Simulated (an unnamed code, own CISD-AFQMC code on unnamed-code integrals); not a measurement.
H2Al, SMILES `[AlH2-]` (excited triplet) (charge -1, multiplicity 3). This triplet is an excited state, 0.59 eV above the relaxed singlet at the level composite: frozen-core CCSD(T) with HF/aug-cc-pV5Z and the correlation energy extrapolated as X^-3 from aug-cc-pVQZ and aug-cc-pV5Z, plus phaseless AFQMC minus CCSD(T) in aug-cc-pVTZ // B3LYP-D3(BJ)/def2-TZVPD (unnamed code).

Cartesian coordinates (Å):
SMILES: [AlH2-]
```xyz
3

Al    -0.0013     0.5606     0.0000
H     -1.3914    -0.2833     0.0000
H      1.3927    -0.2772     0.0000
```
Charge -1, spin multiplicity 3.

Frozen-core correlation energies in aug-cc-pVDZ at a geometry from B3LYP-D3(BJ)/def2-TZVPD, on an HF energy of -243.02867 Ha (<S^2> = 2.00). Wave-function levels are from the unnamed code, the walk from an own CISD-AFQMC code on the unnamed code integrals (time step 0.005/Ha, trial state from CCSD amplitudes, largest double 0.04).

```tsv
level	correlation energy (mHa)
MP2	-69.0
CCSD	-91.3
CCSD(T)	-93.4
CCSDT(Q)	-94.2
```

What correlation energy does phaseless AFQMC give, and where does it lie among these levels?

-94.1 ± 0.1 mHa (one standard error). AFQMC minus each level: MP2 -25.1 mHa, CCSD -2.8 mHa, CCSD(T) -0.7 mHa, CCSDT(Q) +0.1 mHa.
